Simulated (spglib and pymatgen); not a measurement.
Space group P222₁ (No. 17); a = 5.4991 Å, b = 16.5694 Å, c = 5.5612 Å, α = 90.00°, β = 90.00°, γ = 90.00°

| atom | site | symmetry | x | y | z |
|---|---|---|---|---|---|
| Ba | 4e | 1 | 0.2495 | 0.2767 | 0.4977 |
| Y | 2b | 2.. | 0.2503 | 0.5000 | 0.5000 |
| Cu | 2a | 2.. | 0.7681 | 0.0000 | 0.0000 |
| Cu | 4e | 1 | 0.2501 | 0.5993 | 0.0003 |
| Pb | 4e | 1 | 0.2392 | 0.1100 | 0.0089 |
| O | 4e | 1 | 0.2520 | 0.7565 | 0.0058 |
| O | 4e | 1 | 0.2173 | 0.1093 | 0.4296 |
| O | 2d | .2. | 0.5000 | 0.5870 | 0.2500 |
| O | 2c | .2. | 0.0000 | 0.4123 | 0.2500 |
| O | 2d | .2. | 0.5000 | 0.4124 | 0.2500 |
| O | 2c | .2. | 0.0000 | 0.5873 | 0.2500 |

**Question.** Compute the powder pattern for neutron radiation (λ = 1.5401 Å).

**Answer.** Simulated powder pattern, neutron, λ = 1.5401 Å (kinematic, ideal powder, no thermal factors, coherent scattering alone; the 30 strongest lines at most, above 1 %, up to 2θ = 90°):

| 2θ (°) | I/Imax (%) | hkl |
|---|---|---|
| 5.33 | 33 | (010) |
| 10.67 | 20 | (020) |
| 31.43 | 41 | (141) |
| 32.16 | 29 | (002) |
| 32.38 | 27 | (060) |
| 32.53 | 32 | (200) |
| 32.62 | 13 | (012) |
| 32.99 | 15 | (210) |
| 39.92 | 38 | (161) |
| 42.39 | 15 | (052) |
| 42.68 | 18 | (250) |
| 43.65 | 12 | (080) |
| 46.39 | 100 | (202) |
| 55.24 | 26 | (082) |
| 55.39 | 14 | (0 10 0) |
| 55.48 | 27 | (280) |
| 56.87 | 21 | (143) |
| 57.35 | 15 | (341) |
| 57.71 | 35 | (262) |
| 61.44 | 13 | (272) |
| 62.60 | 22 | (163) |
| 63.05 | 18 | (361) |
| 65.59 | 22 | (282) |
| 67.27 | 23 | (004) |
| 68.13 | 28 | (400) |
| 75.06 | 32 | (2 10 2) |
| 76.54 | 14 | (343) |
| 77.47 | 12 | (460) |
| 81.58 | 16 | (363) |
| 85.65 | 23 | (1 14 1) |

The structure is the DFT-relaxed one (GGA, GGA+U or r2SCAN) of Materials Project entry mp-1200772. By spglib and pymatgen, symprec 0.01 Å.
